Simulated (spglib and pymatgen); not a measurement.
Simulated powder pattern, Cu Kα1, λ = 1.54056 Å (kinematic, ideal powder, no thermal factors, no anomalous dispersion; the 14 strongest lines at most, above 1 %, up to 2θ = 90°):

```
2θ (°)  I/Imax (%)
------  ----------
24.40           23
25.22          7.9
34.78           47
35.38          100
43.45           13
50.01           20
51.77          9.0
62.74           37
63.89           16
73.42          6.1
74.85           12
83.88          7.5
84.22          8.0
86.97          7.4
```

Task: Pick the candidate that matches the pattern.
A) GdErCo4, F-43m (No. 216), a = b = c = 7.1521 Å, α = β = γ = 90.00°
B) GdCoC, P4₂/mmc (No. 131), a = b = 3.6447 Å, c = 7.0571 Å, α = β = γ = 90.00°
C) Gd(CoB)2, I4/mmm (No. 139), a = b = 3.5429 Å, c = 9.5613 Å, α = β = γ = 90.00°
D) Gd(CoGe)2, I4/mmm (No. 139), a = b = 3.9504 Å, c = 10.0919 Å, α = β = γ = 90.00°

Result: B, GdCoC, P4₂/mmc (No. 131), a = b = 3.6447 Å, c = 7.0571 Å, α = β = γ = 90.00°

Other candidates: GdErCo4, DFT-relaxed, Materials Project mp-1224689; Gd(CoGe)2, DFT-relaxed, Materials Project mp-542988; Gd(CoB)2, DFT-relaxed, Materials Project mp-610530.

The structure is the DFT-relaxed one (GGA, GGA+U or r2SCAN) of Materials Project entry mp-20345. Worked out with spglib and pymatgen to 0.01 Å.
